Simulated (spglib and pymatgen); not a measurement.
```cif
data_C4La24Mg92
_chemical_formula_sum 'La24 Mg92 C4'
_space_group_name_H-M_alt 'Fm-3m'
_space_group_IT_number 225
_space_group_name_Hall '-F 4 2 3'
_cell_length_a 14.50572
_cell_length_b 14.50572
_cell_length_c 14.50572
_cell_angle_alpha 90.000
_cell_angle_beta 90.000
_cell_angle_gamma 90.000
loop_
_atom_site_label
_atom_site_type_symbol
_atom_site_symmetry_multiplicity
_atom_site_Wyckoff_symbol
_atom_site_fract_x
_atom_site_fract_y
_atom_site_fract_z
_atom_site_occupancy
La1 La 24 e 0.00000 0.00000 0.18437 1
Mg1 Mg 32 f 0.17313 0.17313 0.17313 1
Mg2 Mg 32 f 0.37979 0.37979 0.37979 1
Mg3 Mg 24 d 0.00000 0.25000 0.25000 1
Mg4 Mg 4 b 0.50000 0.50000 0.50000 1
C1 C 4 a 0.00000 0.00000 0.00000 1
```

### Question
List the strongest reflections for neutron radiation (λ = 1.5401 Å).

### Answer
Simulated powder pattern, neutron, λ = 1.5401 Å (kinematic, ideal powder, no thermal factors, coherent scattering alone; the 30 strongest lines at most, above 1 %, up to 2θ = 90°):

```tsv
2θ (°)	d (Å)	I/Imax (%)	hkl
26.76	3.328	7.9	(331)
30.15	2.961	18	(422)
32.02	2.792	100	(511)+(333)
34.95	2.564	99	(440)
36.61	2.452	16	(531)
37.15	2.418	29	(600)+(442)
40.74	2.212	9.8	(533)
41.24	2.187	31	(622)
50.26	1.813	12	(800)
51.51	1.772	10	(733)
53.55	1.710	50	(660)+(822)
54.74	1.675	37	(751)+(555)
55.13	1.664	10	(662)
57.85	1.592	12	(753)+(911)
58.23	1.583	20	(842)
62.68	1.480	26	(844)
63.77	1.458	58	(933)+(755)
64.13	1.451	8.0	(10 0 0)+(860)
66.61	1.402	8.2	(951)+(773)
66.97	1.396	35	(666)+(10 2 2)
72.14	1.308	15	(11 1 1)+(775)
73.83	1.282	23	(880)
74.83	1.267	11	(971)+(11 3 1)
75.17	1.263	17	(882)+(10 4 4)
77.82	1.226	33	(10 6 2)
79.14	1.209	15	(12 0 0)+(884)
80.13	1.196	15	(11 5 1)+(777)
84.36	1.147	37	(12 4 0)
87.93	1.109	45	(11 5 5)+(993)
88.25	1.106	25	(10 6 6)
```

The structure is the DFT-relaxed one (GGA, GGA+U or r2SCAN) of Materials Project entry mp-1192607. Analysis: spglib and pymatgen, 0.01 Å.
